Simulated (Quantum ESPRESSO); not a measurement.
```
CELL_PARAMETERS angstrom
      3.81863     0.00000     0.00000
     -1.90932     3.30703     0.00000
      0.00000     0.00000     6.65420
ATOMIC_POSITIONS crystal
  Ba 0.33333 0.66667 0.25000
  Ba 0.66667 0.33333 0.75000
  O  0.00000 0.00000 0.50000
  O  0.00000 0.00000 0.00000
```
The cell comes from the Materials Project (a computed structure). It is BaO in P6₃/mmc; whether this form has been observed was not checked. Stability against distortions was not tested.

A lattice sum over point charges, one formal value an element (Ba +2, O -2), with no Sternheimer factor, costs far less than a self-consistent run. Taken along the main axis of each site's self-consistent tensor, it gives:

| site | V along that axis, point charges (a.u.) |
|---|---|
| Ba (atoms 1, 2) | -0.007 |

Q: How do the values of PBE PAW (JTH datasets; density from pw.x of a modified build of Quantum ESPRESSO, gradients reconstructed from it by a script) compare?

A: 
```csv
site,"Vzz, PAW (a.u.)",PAW over point charges
Ba,-1.206,160
```
  Cores are frozen. Ba had no test against all-electron runs. Spin–orbit coupling is left out, a limit on Ba.
